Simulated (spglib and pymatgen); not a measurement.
## CaAgGe in Pnma

```cif
data_Ag12Ca12Ge12
_chemical_formula_sum 'Ca12 Ag12 Ge12'
_space_group_name_H-M_alt 'Pnma'
_space_group_IT_number 62
_space_group_name_Hall '-P 2ac 2n'
_cell_length_a 21.56872
_cell_length_b 4.56207
_cell_length_c 7.85036
_cell_angle_alpha 90.000
_cell_angle_beta 90.000
_cell_angle_gamma 90.000
loop_
_space_group_symop_operation_xyz
  'x, y, z'
  '-x, -y, -z'
  '-x+1/2, -y, z+1/2'
  'x+1/2, y, -z+1/2'
  'x+1/2, -y+1/2, -z+1/2'
  '-x+1/2, y+1/2, z+1/2'
  '-x, y+1/2, -z'
  'x, -y+1/2, z'
loop_
_atom_site_label
_atom_site_type_symbol
_atom_site_symmetry_multiplicity
_atom_site_Wyckoff_symbol
_atom_site_fract_x
_atom_site_fract_y
_atom_site_fract_z
_atom_site_occupancy
Ca1 Ca 4 c 0.00030 0.25000 0.21940 1
Ca2 Ca 4 c 0.33380 0.25000 0.20710 1
Ca3 Ca 4 c 0.16720 0.25000 0.29220 1
Ag1 Ag 4 c 0.23640 0.75000 0.08790 1
Ag2 Ag 4 c 0.09590 0.75000 0.08110 1
Ag3 Ag 4 c 0.06440 0.25000 0.58170 1
Ge1 Ge 4 c 0.22780 0.25000 0.91660 1
Ge2 Ge 4 c 0.10310 0.25000 0.91110 1
Ge3 Ge 4 c 0.07300 0.75000 0.40720 1
```

Q: Do the factor-group analysis of the Γ-point phonons.

A: Point group mmm, 36 atoms in the primitive cell, 108 modes. Γ = 18Ag + 9B1g + 18B2g + 9B3g + 9Au + 18B1u + 9B2u + 18B3u. Acoustic: B1u + B2u + B3u. IR active: 17B1u + 8B2u + 17B3u. Raman active: 18Ag + 9B1g + 18B2g + 9B3g. Silent: 9Au. (Labels as in phonopy's character tables, standard setting.)

Q: Can this crystal be polar, piezoelectric or chiral, and how many independent tensor components has it?

A: 
| Property | Result |
|---|---|
| Point group | mmm |
| Centre of inversion | yes |
| Chiral (Sohncke) group | no |
| Spontaneous polarisation | forbidden |
| Dielectric tensor | 3 independent; non-zero ε11, ε22, ε33 |
| Piezoelectric tensor | all zero |
| Elastic tensor | 9 independent; non-zero C11, C12, C13, C22, C23, C33, C44, C55, C66 |

(Cartesian frame: a along x, b in the xy plane; Voigt indices.)

The structure is the DFT-relaxed one (GGA, GGA+U or r2SCAN) of Materials Project entry mp-1200102. (spglib and pymatgen; tolerance 0.01 Å.)
